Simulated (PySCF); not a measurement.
Someone meant to run PySCF with CCSD/STO-3G on C3H12BN, triplet, at the geometry of the source list (a higher spin typed on purpose: for a closed-shell molecule this is an excited state) (in this run its highest filled SCF level lies above zero, so its values depend strongly on the basis, on diffuse functions most of all).

Input for PySCF:
```python
from pyscf import gto, scf, cc

mol = gto.Mole()
mol.atom = '''
    B     0.73750000    1.03520000    0.98470000
    H     1.90450000    0.92400000    0.77220000
    H     0.32390000    2.11630000    0.70250000
    H     0.44290000    0.70950000    2.09220000
    C     0.28370000    0.31700000   -1.41040000
    N    -0.02000000   -0.02810000   -0.02680000
    C    -1.46080000    0.04080000    0.18640000
    C     0.44840000   -1.38070000    0.25100000
    H    -0.19710000   -0.37960000   -2.10670000
    H     1.36090000    0.29130000   -1.56150000
    H    -0.06310000    1.32760000   -1.61550000
    H    -1.68590000   -0.21350000    1.22000000
    H    -1.99290000   -0.64740000   -0.48030000
    H    -1.80510000    1.05680000    0.00480000
    H    -0.04610000   -2.11190000   -0.39860000
    H     1.52390000   -1.43000000    0.09490000
    H     0.24530000   -1.62730000    1.29110000
'''
mol.basis = 'sto-3g'
mol.spin = 4
mol.verbose = 4
mol.build()

mf = scf.UHF(mol)
mf.kernel()

mycc = cc.CCSD(mf)
mycc.kernel()
print('E(CCSD) = %.10f' % mycc.e_tot)
```

Output, abridged:

```
PySCF version 2.14.0

[INPUT] verbose = 4
[INPUT] num. atoms = 17
[INPUT] num. electrons = 42
[INPUT] charge = 0
[INPUT] spin (= nelec alpha-beta = 2S) = 4
[INPUT] symmetry False subgroup None
[INPUT] Mole.unit = angstrom
[INPUT] Symbol           X                Y                Z      unit          X                Y                Z       unit  Magmom
[...]
nuclear repulsion = 203.414053024147
number of shells = 27
number of NR pGTOs = 111
number of NR cGTOs = 37
basis = sto-3g
ecp = {}

******** <class 'pyscf.scf.uhf.UHF'> ********
method = UHF
initial guess = minao
damping factor = 0
level_shift factor = 0
DIIS = <class 'pyscf.scf.diis.CDIIS'>
diis_start_cycle = 1
diis_space = 8
diis_damp = 0
SCF conv_tol = 1e-09
SCF conv_tol_grad = None
SCF max_cycles = 50
direct_scf = True
direct_scf_tol = 1e-13
number electrons alpha = 23  beta = 19
Set gradient conv threshold to 3.16228e-05
init E= -198.112477236671

cycle= 1 E= -196.179549184121  delta_E= 1.93  |g|= 0.258  |ddm|= 4.37

cycle= 2 E= -196.274974354361  delta_E= -0.0954  |g|= 0.109  |ddm|= 0.619

cycle= 3 E= -196.297145129226  delta_E= -0.0222  |g|= 0.0482  |ddm|= 0.45

cycle= 4 E= -196.301989479703  delta_E= -0.00484  |g|= 0.019  |ddm|=  0.2

cycle= 5 E= -196.303027494587  delta_E= -0.00104  |g|= 0.00843  |ddm|= 0.14

cycle= 6 E= -196.30328192843  delta_E= -0.000254  |g|= 0.00297  |ddm|= 0.0964

cycle= 7 E= -196.30331495259  delta_E= -3.3e-05  |g|= 0.00171  |ddm|= 0.0326

cycle= 8 E= -196.303331767328  delta_E= -1.68e-05  |g|= 0.00183  |ddm|= 0.0195

cycle= 9 E= -196.303323776981  delta_E= 7.99e-06  |g|= 0.00177  |ddm|= 0.00911

cycle= 10 E= -196.303271791208  delta_E= 5.2e-05  |g|= 0.00109  |ddm|= 0.0795

cycle= 11 E= -196.303251908086  delta_E= 1.99e-05  |g|= 0.0005  |ddm|= 0.0682

cycle= 12 E= -196.303250465462  delta_E= 1.44e-06  |g|= 0.000221  |ddm|= 0.0266

cycle= 13 E= -196.303250696725  delta_E= -2.31e-07  |g|= 0.000189  |ddm|= 0.00212

cycle= 14 E= -196.303250884541  delta_E= -1.88e-07  |g|= 0.000186  |ddm|= 0.00158

cycle= 15 E= -196.303250996083  delta_E= -1.12e-07  |g|= 0.000188  |ddm|= 0.000821

cycle= 16 E= -196.303250780606  delta_E= 2.15e-07  |g|= 0.000181  |ddm|= 0.0017

cycle= 17 E= -196.303250193794  delta_E= 5.87e-07  |g|= 0.00016  |ddm|= 0.00598

cycle= 18 E= -196.303249998416  delta_E= 1.95e-07  |g|= 0.000151  |ddm|= 0.00344

cycle= 19 E= -196.303250077284  delta_E= -7.89e-08  |g|= 0.00015  |ddm|= 0.00118

[...]
converged SCF energy = -196.303242223479  <S^2> = 6.0194928  2S+1 = 5.007791
[...]
cycle = 8  E_corr(UCCSD) = -0.344501871052722  dE = -0.000137028587  norm(t1,t2) = 0.0019742
cycle = 9  E_corr(UCCSD) = -0.344572900390789  dE = -7.10293381e-05  norm(t1,t2) = 0.00146152
cycle = 10  E_corr(UCCSD) = -0.344564399809366  dE = 8.50058142e-06  norm(t1,t2) = 0.00112489
cycle = 11  E_corr(UCCSD) = -0.344543927230717  dE = 2.04725786e-05  norm(t1,t2) = 0.000909295
cycle = 12  E_corr(UCCSD) = -0.344540785314878  dE = 3.14191584e-06  norm(t1,t2) = 0.000746656
cycle = 13  E_corr(UCCSD) = -0.344566856819538  dE = -2.60715047e-05  norm(t1,t2) = 0.000570132
cycle = 14  E_corr(UCCSD) = -0.344579456651728  dE = -1.25998322e-05  norm(t1,t2) = 0.000389532
cycle = 15  E_corr(UCCSD) = -0.344575682331194  dE = 3.77432053e-06  norm(t1,t2) = 0.000252957
cycle = 16  E_corr(UCCSD) = -0.344568194271461  dE = 7.48805973e-06  norm(t1,t2) = 0.000160713
cycle = 17  E_corr(UCCSD) = -0.344561863494324  dE = 6.33077714e-06  norm(t1,t2) = 0.000101963
cycle = 18  E_corr(UCCSD) = -0.344558906286307  dE = 2.95720802e-06  norm(t1,t2) = 6.63067e-05
cycle = 19  E_corr(UCCSD) = -0.344556972672072  dE = 1.93361424e-06  norm(t1,t2) = 4.27388e-05
cycle = 20  E_corr(UCCSD) = -0.344555785691452  dE = 1.18698062e-06  norm(t1,t2) = 2.82208e-05
cycle = 21  E_corr(UCCSD) = -0.344554756834498  dE = 1.02885695e-06  norm(t1,t2) = 2.02039e-05
cycle = 22  E_corr(UCCSD) = -0.344553998670207  dE = 7.58164291e-07  norm(t1,t2) = 1.64259e-05
cycle = 23  E_corr(UCCSD) = -0.344553335763915  dE = 6.62906291e-07  norm(t1,t2) = 1.42495e-05
cycle = 24  E_corr(UCCSD) = -0.344552972617387  dE = 3.63146528e-07  norm(t1,t2) = 1.22709e-05
cycle = 25  E_corr(UCCSD) = -0.344552787342995  dE = 1.85274392e-07  norm(t1,t2) = 1.03634e-05
cycle = 26  E_corr(UCCSD) = -0.344552762730321  dE = 2.46126745e-08  norm(t1,t2) = 8.4818e-06
cycle = 27  E_corr(UCCSD) = -0.344552724982411  dE = 3.77479096e-08  norm(t1,t2) = 6.53049e-06
cycle = 28  E_corr(UCCSD) = -0.344552666910046  dE = 5.80723653e-08  norm(t1,t2) = 4.56274e-06
cycle = 29  E_corr(UCCSD) = -0.344552661649122  dE = 5.26092381e-09  norm(t1,t2) = 3.09007e-06
cycle = 30  E_corr(UCCSD) = -0.344552754559008  dE = -9.29098858e-08  norm(t1,t2) = 2.02943e-06
cycle = 31  E_corr(UCCSD) = -0.344552876990847  dE = -1.22431839e-07  norm(t1,t2) = 1.36159e-06
cycle = 32  E_corr(UCCSD) = -0.344552951639253  dE = -7.46484065e-08  norm(t1,t2) = 8.9088e-07
UCCSD converged
E(UCCSD) = -196.647795175118  E_corr = -0.3445529516392533
E(CCSD) = -196.6477951751
```

Question: Diagnose this run.

Answer: The spin was typed as 4, another state of the same parity. The run ends without an error, but with the wrong result: -196.64780 Eh against -197.12149 Eh for the correct input (297.2 kcal/mol). Signs: electrons (alpha, beta) 23, 19 in place of 22, 20; <S^2> 6.02 in place of 2.01. Mend: spin=2.
```diff
 mol.basis = 'sto-3g'
-mol.spin = 4
+mol.spin = 2
 mol.build()
```
